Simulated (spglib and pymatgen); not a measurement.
**KGd$_{2}$CuS$_{4}$: one structure**

```
CELL_PARAMETERS angstrom
      1.99960    -6.83434     0.00000
      1.99960     6.83434     0.00000
      0.00000     0.00000    13.81213
ATOMIC_POSITIONS crystal
  K  0.39157 0.60843 0.25000
  K  0.60843 0.39157 0.75000
  Gd 0.86587 0.13413 0.93780
  Gd 0.13413 0.86587 0.06220
  Gd 0.13413 0.86587 0.43780
  Gd 0.86587 0.13413 0.56220
  Cu 0.66295 0.33705 0.25000
  Cu 0.33705 0.66295 0.75000
  S  0.76212 0.23788 0.38799
  S  0.23788 0.76212 0.61201
  S  0.23788 0.76212 0.88799
  S  0.76212 0.23788 0.11201
  S  0.50000 0.50000 0.00000
  S  0.50000 0.50000 0.50000
  S  0.92945 0.07055 0.75000
  S  0.07055 0.92945 0.25000
```

**Question.** Convert this structure to an XYZ file.

**Answer.** 
```xyz
16
Lattice="1.9996 -6.8343 0.0000 1.9996 6.8343 0.0000 0.0000 0.0000 13.8121" Properties=species:S:1:pos:R:3 pbc="T T T"
K      1.9996     1.4821     3.4530
K      1.9996    -1.4821    10.3591
Gd     1.9996    -5.0010    12.9530
Gd     1.9996     5.0010     0.8591
Gd     1.9996     5.0010     6.0470
Gd     1.9996    -5.0010     7.7652
Cu     1.9996    -2.2273     3.4530
Cu     1.9996     2.2273    10.3591
S      1.9996    -3.5828     5.3590
S      1.9996     3.5828     8.4532
S      1.9996     3.5828    12.2650
S      1.9996    -3.5828     1.5471
S      1.9996     0.0000     0.0000
S      1.9996     0.0000     6.9061
S      1.9996    -5.8700    10.3591
S      1.9996     5.8700     3.4530
```

Coordinates from mp-15553 of the Materials Project (computed, not measured). Analysis: spglib and pymatgen, 0.01 Å.
